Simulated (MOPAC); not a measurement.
MOPAC input (MNDO):

```
MNDO PRECISE GNORM=0.05 LET XYZ CHARGE=1 GEO-OK AUX(PRECISION=9) THREADS=1
FSi

Si   -0.00000000 1   -0.00000000 1   -0.60350061 1
F     0.00000000 1    0.00000000 1    0.93877873 1
```

### Question
What heat of formation does the run end on?

### Answer
107.84 kcal/mol.
